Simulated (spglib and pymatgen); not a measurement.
```yaml
crystal:
  lattice:
    - [5.84327, 0.00000, 0.00000]
    - [0.00000, 3.36171, 0.00000]
    - [0.00000, 0.00000, 6.18831]
  atoms:
    - { symbol: V, position: [0.00535, 0.25000, 0.81890] }
    - { symbol: V, position: [0.99465, 0.75000, 0.18110] }
    - { symbol: V, position: [0.49465, 0.75000, 0.31890] }
    - { symbol: V, position: [0.50535, 0.25000, 0.68110] }
    - { symbol: As, position: [0.19405, 0.25000, 0.42296] }
    - { symbol: As, position: [0.80595, 0.75000, 0.57704] }
    - { symbol: As, position: [0.30595, 0.75000, 0.92296] }
    - { symbol: As, position: [0.69405, 0.25000, 0.07704] }
```

Problem. Compute the reciprocal basis b1, b2, b3 (a_i·b_j = 2π δ_ij).

Solution. rows in 1/Å:
```
1.0753  0.0000  0.0000
0.0000  1.8690  0.0000
0.0000  0.0000  1.0153
```

Zone volume 2.041 Å⁻³.

Problem. Reduce the Γ-centred 4×8×4 Monkhorst–Pack mesh by symmetry and time reversal: how many points are left?

Solution. 45 of 128.

Structure: Materials Project mp-19940, relaxed with DFT. By spglib and pymatgen, symprec 0.01 Å.
